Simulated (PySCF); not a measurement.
Homolysis of single bonds, series Al NH2-H. Isolated molecules, 0 K electronic values unless said otherwise. Strings in code marks are SMILES.

Computed with PBE-D3(BJ)/def2-TZVP // B3LYP-D3(BJ)/def2-TZVP in PySCF. 

| species | highest occupied spin orbital (eV) | dipole moment (D) |
|---|---|---|
| radical fragment (`[NH2]`) | -7.05 | ? |
| radical fragment (`[NH2][Al][NH2]`) | ? | 0.90 |
| whole molecule (`[NH2][AlH][NH2]`) | – | 1.28 |
| radical fragment (`[NH2][AlH]`) | -4.49 | 1.26 |
| whole molecule (`[NH2][AlH2]`) | – | 1.37 |
| radical fragment (`[AlH2]`) | -4.64 | 0.39 |

Problem. Fill in the missing entries.

Solution. 
- radical fragment (`[NH2]`), dipole moment (D): 1.90
- radical fragment (`[NH2][Al][NH2]`), highest occupied spin orbital (eV): -4.46
